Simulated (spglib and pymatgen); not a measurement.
Space group Fm-3m (No. 225); a = 5.779 Å, b = 5.779 Å, c = 5.779 Å, α = 90.00°, β = 90.00°, γ = 90.00°

```tsv
atom	site	symmetry	x	y	z
Ho	4b	m-3m	0.5000	0.5000	0.5000
As	4a	m-3m	0.0000	0.0000	0.0000
```

Generate every atomic position in the conventional cell.

8 atoms, in fractional coordinates:

```tsv
atom	x	y	z
Ho	0.0000	0.0000	0.5000
Ho	0.0000	0.5000	0.0000
Ho	0.5000	0.0000	0.0000
Ho	0.5000	0.5000	0.5000
As	0.0000	0.0000	0.0000
As	0.0000	0.5000	0.5000
As	0.5000	0.0000	0.5000
As	0.5000	0.5000	0.0000
```

The structure is the DFT-relaxed one (GGA, GGA+U or r2SCAN) of Materials Project entry mp-295. (spglib and pymatgen; tolerance 0.01 Å.)
